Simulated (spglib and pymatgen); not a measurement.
**Er5Pt4 structure problem**

Space group Pnma (No. 62); a = 7.4038 Å, b = 14.3880 Å, c = 7.4853 Å, α = 90.00°, β = 90.00°, γ = 90.00°

```csv
atom,site,symmetry,x,y,z
Er,8d,1,0.1511,0.6226,0.3324
Er,8d,1,0.0032,0.0930,0.1797
Er,4c,.m.,0.1875,0.2500,0.4889
Pt,8d,1,0.1873,0.0408,0.5331
Pt,4c,.m.,0.0530,0.2500,0.8890
Pt,4c,.m.,0.3246,0.2500,0.1431
```

Primitive lattice vectors (Å):
```
 7.4038   0.0000   0.0000
 0.0000  14.3880   0.0000
 0.0000   0.0000   7.4853
```

### Question
Compute the reciprocal basis b1, b2, b3 (a_i·b_j = 2π δ_ij).

### Answer
rows in 1/Å:
```
0.8486  0.0000  0.0000
0.0000  0.4367  0.0000
0.0000  0.0000  0.8394
```

Zone volume 0.3111 Å⁻³.

### Question
How many irreducible k-points remain of a Γ-centred 6×3×6 mesh, with time reversal?

### Answer
32 of 108.

Structure: Materials Project mp-1195885, relaxed with DFT. (spglib and pymatgen; tolerance 0.01 Å.)
